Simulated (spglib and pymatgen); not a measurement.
Space group P6₃/mmc (No. 194); a = 8.293 Å, b = 8.293 Å, c = 8.018 Å, α = 90.00°, β = 90.00°, γ = 120.00°

```json
[
 {"atom": "Ho", "site": "2b", "symmetry": "-6m2", "x": "0.0000", "y": "0.0000", "z": "0.2500"},
 {"atom": "Ho", "site": "2d", "symmetry": "-6m2", "x": "0.6667", "y": "0.3333", "z": "0.2500"},
 {"atom": "Co", "site": "12j", "symmetry": "m..", "x": "0.0496", "y": "0.3766", "z": "0.2500"},
 {"atom": "Co", "site": "12k", "symmetry": ".m.", "x": "0.3244", "y": "0.1622", "z": "0.0238"},
 {"atom": "Ni", "site": "4f", "symmetry": "3m.", "x": "0.3333", "y": "0.6667", "z": "0.0991"},
 {"atom": "Ni", "site": "6g", "symmetry": ".2/m.", "x": "0.5000", "y": "0.5000", "z": "0.5000"}
]
```

Primitive lattice vectors (Å):
```
 8.2934   0.0000   0.0000
-4.1467   7.1823   0.0000
 0.0000   0.0000   8.0183
```

Question: Give the reciprocal lattice vectors (with 2π) and the volume of the Brillouin zone.

Answer: rows in 1/Å:
```
0.7576  0.4374  0.0000
0.0000  0.8748  0.0000
0.0000  0.0000  0.7836
```

Zone volume 0.5193 Å⁻³.

Question: How many irreducible k-points remain of a Γ-centred 6×6×4 mesh, with time reversal?

Answer: 21 of 144.

Structure: Materials Project mp-1204922, relaxed with DFT. By spglib and pymatgen, symprec 0.01 Å.
